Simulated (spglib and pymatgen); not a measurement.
# ScIr₃ in Pm-3m

Space group Pm-3m (No. 221); a = b = c = 3.928 Å, α = β = γ = 90.00°

```
atom  site  symmetry       x       y       z
----  ----  --------  ------  ------  ------
Sc      1a      m-3m  0.0000  0.0000  0.0000
Ir      3c    4/mm.m  0.0000  0.5000  0.5000
```

Question: Describe the stacking of atomic layers parallel to (211) and the surface mesh of an ideal cut.

Answer: Surface mesh 5.555 Å × 6.803 Å, angle 90.0°, area 37.79 Å². The stacking repeats (up to a lateral shift) every 1.603 Å. Layers (atoms within 0.1 Å grouped), per mesh:

```csv
layer,height (Å),atoms,gap to next (Å)
1,0.00,Ir2,0.80
2,0.80,Sc Ir,0.80
```

Coordinates from mp-12593 of the Materials Project (computed, not measured). (spglib and pymatgen; tolerance 0.01 Å.)
